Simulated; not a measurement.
Gas-phase reaction in SMILES: Cl/C=C\Cl + 4 [H][H] (H2) -> 2 C (CH4) + 2 Cl (HCl)

Property: energy of full hydrogenation (enthalpy at 298 K), in kcal/mol. Set-up: LANL2DZ with its own core potentials from Na on; six Cartesian d functions in 6-31G* and its kin unless marked 5d; non-relativistic; spin-orbit terms left out; 6-311+G** with 5d, 6d on Na to Ar; frozen cores in correlated levels. CBS(X,Y): correlation extrapolated as X^-3; Hartree-Fock from the larger set. Ab initio and DFT rows: single points at B3LYP-D3(BJ) geometries, with unscaled harmonic terms from B3LYP/6-31G* at its own minima.

Measured values: Active Thermochemical Tables 1.112 (ions: stationary electron), as tabulated in the package chemicals; CRC Handbook, as tabulated in the package chemicals; they hold spin-orbit and core effects, anharmonicity. 

Value to compare with, the measured value: -80.8 kcal/mol.

| level | program | energy of full hydrogenation (enthalpy at 298 K) (kcal/mol) | error |
|---|---|---|---|
| HF/STO-3G | unnamed code | -100.5 | -19.7 |
| HF/3-21G | unnamed code | -102.1 | -21.3 |
| HF/LANL2DZ | unnamed code | -104.9 | -24.1 |
| HF/6-31G* | unnamed code | -93.2 | -12.4 |
| HF/6-311+G** | unnamed code | -95.7 | -14.9 |
| CCSD(T)/CBS(cc-pV(T+d)Z,cc-pV(Q+d)Z) | unnamed code | -80.6 | 0.2 |

Among the 5 habitual levels, HF/LANL2DZ lies farthest from the measured value (-24.1 kcal/mol) and HF/6-31G* nearest (-12.4); 0 of 5 lie above it, and their mean absolute error is 18.5 kcal/mol, the median 19.7. One case shows no general order.

The sets are all those run for this method; runs whose electronic state is in doubt are left out.
